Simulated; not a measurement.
# A defect in a wire: zigzag graphene nanoribbon (N = 2, H edges), Au in place of one C, part 2 of 3

Wanted: the relaxed defect and the transmission past it, beside the channels of the perfect wire.

DFT PBE, plane waves, PAW; relaxation of a wire's period (the session's first sound run).

So far. Step 2 (Relaxation of atoms and period): The cell's length comes to 2.463 Å with an absolute moment of 0.41 μB a cell.

## 3. The perfect wire

This step: DFT PBE, plane waves, PAW; channels and complex bands of a perfect wire.

At the relaxed period the Bloch states of the perfect wire are found at each energy: those that move forward count the open channels, and those that decay describe how a disturbance dies away inside the wire itself. An energy step of 0.05 eV is too coarse for the program's thermal average, and saves time.

Contents of input.yaml:

```yaml
crystal:
  lattice:
    - [11.98, 0.0, 0.0]
    - [0.0, 7.0, 0.0]
    - [0.0, 0.0, 2.462826661]
  atoms:
    - { symbol: H, position: [0.291327005, 0.5, 0.0] }
    - { symbol: C, position: [0.382536655, 0.5, 0.0], spin: 0.11 }
    - { symbol: C, position: [0.617463339, 0.5, 0.0], spin: -0.11 }
    - { symbol: H, position: [0.708672991, 0.5, 0.0] }
    - { symbol: C, position: [0.439001744, 0.5, 0.5], spin: -0.07 }
    - { symbol: C, position: [0.560998266, 0.5, 0.5], spin: 0.07 }
magnetization:
  spin_polarized: true
kpoints:
  mp_grid: { grid: [1, 1, 33] }
scf:
  occupations: { method: fermi_dirac, width: 0.05 }
hamiltonian:
  xc: pbe
output:
  transmission:
    e_range: [-1.5, 1.5]
    de: 0.05
    kmesh: [1, 1]
    reduced_basis: true
    leads: [[0, 0]]
basis:
  ecutwfc: "340 eV"
```

Started as:

```sh
dft run input.yaml --threads 8 --pin off --max-ram 16384MiB --backend cpu --events-out ev --progress --plain --runs-dir out
```

Numbers of over 12 decimals in the logs are rounded to 6 here.

The log of the run:

```text
Warning: basis.ecutwfc = 340 eV is below the records' recommended 420 eV, and the density's cutoff is lower with it unless basis.ecutrho_ratio is high enough to keep the records' density cutoff: compare with a run at a higher cutoff
[...]
Crystal: 6 atoms, lattice volume = 206.533 Å³
Basis set: ecut = 340 eV, 2959 PW (Γ)
Bands: 16, of which v1, the nominal top of the filled ones, is band 9 counted from 1 (8 counted from 0)
Symmetry: 4 space group operations
[...]
k-points: 17 of 33
[...]
Starting moments: Σ|m| = 0.36 μB on 4 of 6 sites
[...]
SCF iter   1: F=—  HF=-1038.509208 eV  |F-HF|=—  |Δ(HF+E_count)|=         —  Δρ=3.17e-2 (↑3.17e-2 ↓3.17e-2)  dr2=8.91e0  dr2_m=2.28e-3  M=0.000 μB ∫|m|=0.174 μB  β_m=0.30  ethr=3.10e-3  ⟨swp⟩=6.9  Hψ=3532  notcnv=0  defer=6
[...]
SCF iter   2: F=—  HF=-1036.128981 eV  |F-HF|=—  |Δ(HF+E_count)|=    2.38e0  Δρ=1.96e-2 (↑1.96e-2 ↓1.96e-2)  dr2=2.94e0  dr2_m=1.36e-3  M=-0.000 μB ∫|m|=0.181 μB  β_m=0.30  ethr=3.10e-3  ⟨swp⟩=3.0  Hψ=1354  notcnv=0  defer=74
spin-set hold released at iteration 2 (site moments show no strong build): the magnetisation degrees of freedom join the quasi-Newton model from the next iteration; the mixer history was kept
SCF iter   3: F=—  HF=-1035.080559 eV  |F-HF|=—  |Δ(HF+E_count)|=    1.05e0  Δρ=5.80e-3 (↑5.80e-3 ↓5.80e-3)  dr2=1.51e-1  dr2_m=8.30e-4  M=0.000 μB ∫|m|=0.186 μB  β_m=0.30  ethr=3.10e-3  ⟨swp⟩=3.2  Hψ=1232  notcnv=0  defer=78
[...]
SCF iter  15: F=-1035.046298 eV  HF=-1035.046298 eV  |F-HF|=2.52e-10  |Δ(HF+E_count)|=   6.17e-9  Δρ=1.95e-7 (↑1.45e-7 ↓1.95e-7)  dr2=3.26e-10  dr2_m=1.91e-11  M=-0.000 μB ∫|m|=0.406 μB  ethr=2.10e-11  ⟨swp⟩=3.7  Hψ=1494  notcnv=0
SCF 1 converged in 15 iterations: F = -1035.046298 eV  dr2 = 3.26e-10
[...]
transmission: 6 of 36 steps passed
transmission: 9 of 36 steps passed
[...]
transmission: 36 of 36 steps passed
SCF converged after 15 iterations
Magnetization: -0.0000 μB (9.0000 up, 9.0000 down)
Absolute magnetization: 0.4061 μB (∫|ρ↑−ρ↓|, with the PAW one-centre terms)
[...]
Per-site moments (μB) at R_I (Å): [(-0.00133279, 0.450735), (0.034815, 0.450735), (-0.034815, 0.450735), (0.00133288, 0.450735), (-0.022723, 0.579554), (0.022724, 0.579554)]
Free energy (F): -1035.046298 eV
[...]
Internal energy: -1035.045360 eV  (E = F + TS)
E sigma→0 (E₀):  -1035.045829 eV
Entropy (-TS):   -0.000937 eV (-0.156 meV/atom)
Fermi energy:    -1.873095 eV
[...]
--- Band table (eV; the first three rows and the last of 34) ---
  k-point 0 ↑: bands = [... 5 lower, -7.5033, -5.9257, -5.8884, -5.7372, 1.0450, 1.6335, 1.7021, 1.9268, ... 3 higher]
  k-point 1 ↑: bands = [... 5 lower, -7.5744, -5.9919, -5.8685, -5.7468, 1.0641, 1.6360, 1.7232, 1.9481, ... 3 higher]
  k-point 2 ↑: bands = [... 5 lower, -7.7807, -6.1832, -5.8091, -5.7722, 1.1218, 1.6425, 1.7864, 2.0120, ... 3 higher]
  k-point 16 ↓: bands = [... 5 lower, -9.0658, -7.8991, -4.0928, -2.2457, -1.5224, 0.4978, 5.1143, 5.4881, ... 3 higher]
--- Transmission ---
  basis      : 593 plane waves across, 3 finite elements along
  points     : 1, standing for a mesh of 1 x 1
  energies   : 61 from -1.500000 to 1.500000 eV about the Fermi level, 0.050000 eV apart; the leads are filled to 0.000000 eV, and channels, transmission and decay are at 0.000000 eV
  crystal 0  : H2C4, at the sites [0, 0], period 2.4628 Å: whole cells are its period
    offset         : up to 0.0000 Å between an atom of the period and one for which it stands
    channels       : 0.000000e0 up, 0.000000e0 down
    conductance    : none, the energies end too early or step too widely for 300 K: set another output.transmission.e_range or a lower de, or, where they end at an eighth of basis.ecutwfc, a higher one
    slowest decay  : 0.0427 /Å at (0.0000, 0.0000)
```

Elapsed: 29 s, on 8 threads of Intel Xeon at 2.70GHz, shared host; peak memory 0.82 GiB; 2.2 min of CPU time.

The column dr2 measures how far the density is from self-consistency, as an energy; F and HF (Harris–Foulkes) agree once it is small.

Numbers from this step:

```yaml
energy_at_zero_smearing: -1035.0458 eV
absolute_moment: 0.4061 μB
channels_at_the_energy_nearest_the_fermi_level_spin_up: 0
channels_at_the_energy_nearest_the_fermi_level_spin_down: 0
slowest_decay_in_the_lead_at_the_energy_nearest_the_fermi_level: 0.0427 Å⁻¹
```

The open channels of the lead by energy, zero at the Fermi level:

```
energy (eV)  spin up  spin down
      -1.50        1          1
      -1.35        1          1
      -1.20        1          1
      -1.05        1          1
      -0.95        1          1
      -0.80        1          1
      -0.65        1          1
      -0.50        1          1
      -0.35        2          2
      -0.20        0          0
      -0.05        0          0
       0.00        0          0
       0.05        0          0
       0.20        0          0
       0.35        2          2
       0.50        1          1
       0.65        1          1
       0.80        1          1
       0.95        1          1
       1.05        1          1
       1.20        1          1
       1.35        1          1
       1.50        1          1
```

Spin up; the slowest values at each energy, most degenerate partners merged, listed up to 1.5 1/Å. The Im kz of the slowest decaying states by energy, zero at the Fermi level:

```
energy (eV)  decay 1 (Å⁻¹)  decay 2 (Å⁻¹)  decay 3 (Å⁻¹)  decay 4 (Å⁻¹)
     -1.400          0.125          0.415          0.465          0.807
     -1.200          0.125          0.424          0.470          0.809
     -1.000          0.118          0.433          0.474          0.810
     -0.800          0.104          0.441          0.477          0.811
     -0.600         0.0782          0.448          0.480          0.810
     -0.400          0.454          0.482          0.809          0.844
     -0.200         0.0207          0.460          0.484          0.807
      0.000         0.0427          0.465          0.485          0.805
      0.200        0.00961          0.469          0.486          0.801
      0.400         0.0335          0.473          0.487          0.798
      0.600         0.0881          0.476          0.487          0.793
      0.800          0.111          0.479          0.487          0.788
      1.000          0.123          0.480          0.486          0.757
      1.200          0.128          0.482          0.485          0.718
      1.400          0.128          0.482          0.483          0.677
```

Spin down; the slowest values at each energy, most degenerate partners merged, listed up to 1.5 1/Å. The Im kz of the slowest decaying states by energy, zero at the Fermi level:

```
energy (eV)  decay 1 (Å⁻¹)  decay 2 (Å⁻¹)  decay 3 (Å⁻¹)  decay 4 (Å⁻¹)
     -1.400          0.125          0.415          0.465          0.807
     -1.200          0.125          0.424          0.470          0.809
     -1.000          0.118          0.433          0.474          0.810
     -0.800          0.104          0.441          0.477          0.811
     -0.600         0.0782          0.448          0.480          0.810
     -0.400          0.454          0.482          0.809          0.844
     -0.200         0.0207          0.460          0.484          0.807
      0.000         0.0427          0.465          0.485          0.805
      0.200        0.00962          0.469          0.486          0.801
      0.400         0.0335          0.473          0.487          0.798
      0.600         0.0881          0.476          0.487          0.793
      0.800          0.111          0.479          0.487          0.788
      1.000          0.123          0.480          0.486          0.757
      1.200          0.128          0.482          0.485          0.718
      1.400          0.128          0.482          0.483          0.677
```

At the computed energy nearest the Fermi level there are 0 spin-up and 0 spin-down channels.

## 4. Relaxing the junction

This step: DFT PBE, plane waves, PAW; relaxation of a junction in a wire, ends held.

System of this step: zigzag graphene nanoribbon (N = 2, H edges), Au in place of one C. The cell holds 54 atoms: 18 H, 35 C and 1 Au. Cell: a = 11.980 Å, b = 7.000 Å, c = 22.165 Å, α = 90.0°, β = 90.0°, γ = 90.0°. Regions: held atoms, 36 atoms (12 H and 24 C); free atoms, 18 atoms (6 H, 11 C and 1 Au). Vacuum lies along a and b. The structure's axis is c.

18 atoms at the defect are free to relax, while 36 stay where the perfect wire has them, so that the ends still repeat as a lead. The cutoff is set under the files' recommended one to save time.

Contents of input.yaml:

```yaml
crystal:
  lattice:
    - [11.98, 0.0, 0.0]
    - [0.0, 7.0, 0.0]
    - [0.0, 0.0, 22.1654399492]
  atoms:
    - { symbol: H, position: [0.291327005, 0.5, 0.0] }
    - { symbol: C, position: [0.382536655, 0.5, 0.0], spin: 0.11 }
    - { symbol: C, position: [0.617463339, 0.5, 0.0], spin: -0.11 }
    - { symbol: H, position: [0.708672991, 0.5, 0.0] }
    - { symbol: C, position: [0.439001744, 0.5, 0.055555556], spin: -0.07 }
    - { symbol: C, position: [0.560998266, 0.5, 0.055555556], spin: 0.07 }
    - { symbol: H, position: [0.291327005, 0.5, 0.111111111] }
    - { symbol: C, position: [0.382536655, 0.5, 0.111111111], spin: 0.11 }
    - { symbol: C, position: [0.617463339, 0.5, 0.111111111], spin: -0.11 }
    - { symbol: H, position: [0.708672991, 0.5, 0.111111111] }
    - { symbol: C, position: [0.439001744, 0.5, 0.166666667], spin: -0.07 }
    - { symbol: C, position: [0.560998266, 0.5, 0.166666667], spin: 0.07 }
    - { symbol: H, position: [0.291327005, 0.5, 0.222222222] }
    - { symbol: C, position: [0.382536655, 0.5, 0.222222222], spin: 0.11 }
    - { symbol: C, position: [0.617463339, 0.5, 0.222222222], spin: -0.11 }
    - { symbol: H, position: [0.708672991, 0.5, 0.222222222] }
    - { symbol: C, position: [0.439001744, 0.5, 0.277777778], spin: -0.07 }
    - { symbol: C, position: [0.560998266, 0.5, 0.277777778], spin: 0.07 }
    - { symbol: H, position: [0.291327005, 0.5, 0.333333333] }
    - { symbol: C, position: [0.382536655, 0.5, 0.333333333], spin: 0.11 }
    - { symbol: C, position: [0.617463339, 0.5, 0.333333333], spin: -0.11 }
    - { symbol: H, position: [0.708672991, 0.5, 0.333333333] }
    - { symbol: C, position: [0.439001744, 0.5, 0.388888889], spin: -0.07 }
    - { symbol: C, position: [0.560998266, 0.5, 0.388888889], spin: 0.07 }
    - { symbol: H, position: [0.291327005, 0.5, 0.444444444] }
    - { symbol: C, position: [0.382536655, 0.5, 0.444444444], spin: 0.11 }
    - { symbol: C, position: [0.617463339, 0.5, 0.444444444], spin: -0.11 }
    - { symbol: H, position: [0.708672991, 0.5, 0.444444444] }
    - { symbol: Au, position: [0.439001744, 0.571428571, 0.5], spin: 0.3 }
    - { symbol: C, position: [0.560998266, 0.5, 0.5], spin: 0.07 }
    - { symbol: H, position: [0.291327005, 0.5, 0.555555556] }
    - { symbol: C, position: [0.382536655, 0.5, 0.555555556], spin: 0.11 }
    - { symbol: C, position: [0.617463339, 0.5, 0.555555556], spin: -0.11 }
    - { symbol: H, position: [0.708672991, 0.5, 0.555555556] }
    - { symbol: C, position: [0.439001744, 0.5, 0.611111111], spin: -0.07 }
    - { symbol: C, position: [0.560998266, 0.5, 0.611111111], spin: 0.07 }
    - { symbol: H, position: [0.291327005, 0.5, 0.666666667] }
    - { symbol: C, position: [0.382536655, 0.5, 0.666666667], spin: 0.11 }
    - { symbol: C, position: [0.617463339, 0.5, 0.666666667], spin: -0.11 }
    - { symbol: H, position: [0.708672991, 0.5, 0.666666667] }
    - { symbol: C, position: [0.439001744, 0.5, 0.722222222], spin: -0.07 }
    - { symbol: C, position: [0.560998266, 0.5, 0.722222222], spin: 0.07 }
    - { symbol: H, position: [0.291327005, 0.5, 0.777777778] }
    - { symbol: C, position: [0.382536655, 0.5, 0.777777778], spin: 0.11 }
    - { symbol: C, position: [0.617463339, 0.5, 0.777777778], spin: -0.11 }
    - { symbol: H, position: [0.708672991, 0.5, 0.777777778] }
    - { symbol: C, position: [0.439001744, 0.5, 0.833333333], spin: -0.07 }
    - { symbol: C, position: [0.560998266, 0.5, 0.833333333], spin: 0.07 }
    - { symbol: H, position: [0.291327005, 0.5, 0.888888889] }
    - { symbol: C, position: [0.382536655, 0.5, 0.888888889], spin: 0.11 }
    - { symbol: C, position: [0.617463339, 0.5, 0.888888889], spin: -0.11 }
    - { symbol: H, position: [0.708672991, 0.5, 0.888888889] }
    - { symbol: C, position: [0.439001744, 0.5, 0.944444444], spin: -0.07 }
    - { symbol: C, position: [0.560998266, 0.5, 0.944444444], spin: 0.07 }
magnetization:
  spin_polarized: true
kpoints:
  mp_grid: { grid: [1, 1, 1] }
scf:
  occupations: { method: fermi_dirac, width: 0.1 }
hamiltonian:
  xc: pbe
relax:
  constraints:
    - { sites: [0, 1, 2, 3, 4, 5, 6, 7, 8, 9, 10, 11, 12, 13, 14, 15, 16, 17, 36, 37, 38, 39, 40, 41, 42, 43, 44, 45, 46, 47, 48, 49, 50, 51, 52, 53] }
  f_tol: 0.07
  max_steps: 30
basis:
  ecutwfc: "340 eV"
```

The log of the run:

```text
Warning: basis.ecutwfc = 340 eV is below the records' recommended 420 eV, and the density's cutoff is lower with it unless basis.ecutrho_ratio is high enough to keep the records' density cutoff: compare with a run at a higher cutoff
Warning: crystal.symmetry: narrowed to the stabiliser of the relax constraints — unitary ops 2 → 1; lowered at sites 18, 19, 20, 21, 36, 37, 38, 39 (the operations that carried what is held of a site onto what its image site leaves free; the constrained walk keeps no symmetry that its constraints do not admit)
Engine: dft, x86_64-unknown-linux-gnu
Pseudopotentials: kind: paw
Pseudopotential: H, paw, valence charge 1, recommended cutoff 420 eV (normal), H.paw
Pseudopotential: C, paw, valence charge 4, recommended cutoff 420 eV (normal), C.paw
Pseudopotential: Au, paw, valence charge 19, recommended cutoff 420 eV (normal), Au.paw
Functional definition: PBE
  parameter kappa = 0.804
  parameter beta = 0.066725
  exchange = pbe_x(kappa = kappa, mu = beta*pi^2/3)
  correlation = pbe_c(beta = beta)
Crystal: 54 atoms, lattice volume = 1858.794 Å³
Basis set: ecut = 340 eV, 26487 PW (Γ), exchange–correlation on 150×90×270 points (8 copies of the dense FFT grid, shifted against one another)
Bands: 145, of which v1, the nominal top of the filled ones, is band 89 counted from 1 (88 counted from 0)
Symmetry: 1 space group operations
k-points: 1
Non-local potential: H, projectors of the file, l = 0: 2, l = 1: 1
Non-local potential: C, projectors of the file, l = 0: 2, l = 1: 2, l = 2: 1
Non-local potential: Au, projectors of the file, l = 0: 3, l = 1: 2, l = 2: 2, l = 3: 1
PAW form: soft (Blöchl's): semilocal exchange-correlation on the pseudo side does not see the compensation charge
PAW one-centre angular grid: H, 110 points (default); XC on 64 Gauss nodes
PAW one-centre angular grid: C, 110 points (default); XC on 64 Gauss nodes
PAW one-centre angular grid: Au, 590 points (default); XC on 64 Gauss nodes
Initial density: superposition of atomic densities (neutral atoms: chi_scale 0, normalization atom)
Starting moments: Σ|m| = 3.47 μB on 36 of 54 sites
Initial wavefunctions: pseudopotential atomic-orbital guess
Functional: x = pbe(κ = 0.804, μ = 0.219515), c = pbe(β = 0.066725)
SCF iter   1: F=—  HF=-22233.815371 eV  |F-HF|=—  |Δ(HF+E_count)|=         —  Δρ=3.84e-2 (↑3.84e-2 ↓3.71e-2)  dr2=1.80e2  dr2_m=7.30e-2  M=0.183 μB ∫|m|=0.836 μB  β_m=0.30  ethr=3.10e-3  ⟨swp⟩=6.0  Hψ=1348  notcnv=0  defer=64
preconditioner: auto → LDOS  [metal: Δε(μ)=0.069 eV  Ē_g=14.619 eV  σ=0.100 eV  W_gap=0.17  n_scr=194 (ndim 8)  ℏωp=10.5 eV  f_vac=0.629  D(μ)=5.17/eV (n_scr^D=10)]
spin=Collinear: LDOS preconditioning applied to the charge; magnetization (m = ρ↑ − ρ↓) channel mixes plain (no charge-response kernel on spin).
[...]
relax step  25: F+E_penalty+E_count = -22207.73206542 eV  Δ(F+E_penalty+E_count) = -5.911e-2 eV  max|allowed force component| = 3.035e-1 eV/Å  Δτ_max = 0.0808 Å  (22 SCF iters, accepted)
relax step  30: F+E_penalty+E_count = -22207.81540667 eV  Δ(F+E_penalty+E_count) = -4.361e-3 eV  max|allowed force component| = 1.079e-1 eV/Å  Δτ_max = 0.0438 Å  (16 SCF iters, accepted)
Step failed. What follows is not a result of the run: it is the report of the last solve that finished, which converged after 16 SCF iterations.
Magnetization: 0.6692 μB (88.8346 up, 88.1654 down)
Absolute magnetization: 1.3056 μB (∫|ρ↑−ρ↓|, with the PAW one-centre terms)
Spin contamination: 0.0159 ħ² per cell (⟨S²⟩ above its minimum at these occupations)
Per-site moments (μB) at R_I (Å): [(-0.00127089, 0.450735), (0.033506, 0.450735), (-0.00609998, 0.450735), (0.000237007, 0.450735), (-0.013779, 0.579554), (0.00444629, 0.579554), (-0.00118432, 0.450735), (0.031154, 0.450735), (-0.00563851, 0.450735), (0.000217501, 0.450735), (-0.011721, 0.579554), (0.00529819, 0.579554), (-0.000934253, 0.450735), (0.024303, 0.450735), (-0.00429434, 0.450735), (0.000161962, 0.450735), [...]
Free energy (F): -22207.815407 eV
Harris-Foulkes:  -22207.815407 eV  (|F-HF|=1.38e-10)
Internal energy: -22207.720118 eV  (E = F + TS)
E sigma→0 (E₀):  -22207.767763 eV
Entropy (-TS):   -0.095288 eV (-1.765 meV/atom)
Fermi energy:    -1.759478 eV
--- Per-component energies (eV) ---
  E_band       = -2251.481693
  E_kinetic    = 4009.284920
  E_local      = -32379.406552  (includes V_loc(G=0)·N_el)
  E_nonlocal   = 1047.499506
  E_hartree    = 14112.508276
  E_xc         = -2060.162448
  E_vxc        = -2549.531948  (∫ρ·V_xc dr)
  E_paw        = -13187.072030  (= ΣΔE_a)
  E_vpaw       = -604.310870  (= ΣTr[D̂ρ^β])
  E_aug_tail   = -0.033235  (compensation charges beyond the density's cutoff)
  E_ewald      = 6249.661444
  E_smearing   = -0.095288  (= −TS)
  E_closure    = 0.000000  (closes the sum)
  Σ components = -22207.815407   (vs F -22207.815407, Δ=0.00e0)
--- Forces (eV/Å), atoms counted from 1 ---
  atom   1  H     -0.04697575    -0.00011669    -0.00026124
  atom   2  C     -0.03812732    -0.00587882    -0.02457773
  atom   3  C     -0.05946356    -0.00194051     0.01227532
  atom   4  H      0.04913623     0.00013850     0.00026167
  atom   5  C      0.03536668     0.00810601     0.08871839
  atom   6  C     -0.07546492     0.00604775    -0.15239479
  atom   7  H     -0.04796325    -0.00281144    -0.00141548
  atom   8  C     -0.03409809     0.03026310    -0.15397268
[...]
atom  51  C     -0.07155101    -0.00003258    -0.30032974
  atom  52  H      0.04977303     0.00010623    -0.00300658
  atom  53  C      0.03646277    -0.00440737    -0.04185251
  atom  54  C     -0.07446091     0.00217046     0.13352023
  max |Σ_I F_I| component: 5.74e-6 eV/Å
End of that report.
Error: geometry relaxation did not converge after 30 steps: max|allowed force component| = 1.08e-1 eV/Å (threshold 7.0e-2). Raise `relax.max_steps` over both its present limit and 30, loosen `relax.f_tol`, or start from a geometry closer to equilibrium. Where this run's directory can be resumed (`checkpoint.write`), a resume goes on for up to `relax.max_steps` more
```

Elapsed: 9.6 min, on 8 threads; peak memory 1.7 GiB.

The run stopped before the relaxation met all its tests.

The program's message: “Error: geometry relaxation did not converge after 30 steps: max|allowed force component| = 1.08e-1 eV/Å (threshold 7.0e-2). Raise `relax.max_steps` over both its present limit and 30, loosen `relax.f_ …”

[end of part 2 of 3]

[Logs are printed without paths, hosts, clocks, repeated set-up lines and the standing remarks that a program may print on its own settings, such as how far it seeks lower states.]

[Hosts, paths, dates, database ids (printed as entryN), source tags and the programs' standing remarks are cut or masked in the printed files.]
